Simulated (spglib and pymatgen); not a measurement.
Space group Pnma (No. 62); a = 6.8757 Å, b = 3.9835 Å, c = 8.0424 Å, α = β = γ = 90.00°

```csv
atom,site,symmetry,x,y,z
Ho,4c,.m.,0.0392,0.2500,0.3164
Zn,4c,.m.,0.1361,0.2500,0.9369
Rh,4c,.m.,0.2451,0.7500,0.1242
```

Task: How many optical modes are there at Γ, of which symmetry, and which show in IR and Raman spectra?

Result: Point group mmm, 12 atoms in the primitive cell, 36 modes. Γ = 6Ag + 3B1g + 6B2g + 3B3g + 3Au + 6B1u + 3B2u + 6B3u. Acoustic: B1u + B2u + B3u. IR active: 5B1u + 2B2u + 5B3u. Raman active: 6Ag + 3B1g + 6B2g + 3B3g. Silent: 3Au. (Labels as in phonopy's character tables, standard setting.)

Coordinates from mp-13380 of the Materials Project (computed, not measured). (spglib and pymatgen; tolerance 0.01 Å.)
